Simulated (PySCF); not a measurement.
Gas-phase reaction: 4 HCHO (formaldehyde) → C2H6 + 4 O + C2H2 (acetylene)

Computed with PySCF and rigid-rotor harmonic-oscillator thermochemistry at 1 bar. 'Table' is the NASA 1993 thermochemical table (part measured, part estimated). † marks an energy on the PBE0/def2-TZVP geometry and frequencies; other levels use their own. CCSD(T) freezes the core. 6-31G* has spherical d functions here. Open shells (unrestricted): O (multiplicity 3); the rest are closed-shell singlets. Spin-orbit splitting is ignored; it lowers the true energy and changes the entropy of O. B3LYP is the form with VWN-RPA correlation. CCSD(T) isn't extrapolated to the basis-set limit.

Levels: a) B3LYP/6-31G*; b) CCSD(T)/def2-SVP†; c) PBE/def2-TZVP†; d) PBE/def2-SVP; e) HF/def2-TZVP†.

Task: Order the levels by the distance of their ΔH°(298 K) from the table for this reaction, closest first.

Result: a (-2 kJ), b (-106 kJ), c (+139 kJ), d (+182 kJ), e (-811 kJ)

The table gives 1575 kJ. The order holds for this reaction alone, and for the 1993 entries, some of which have been revised since.
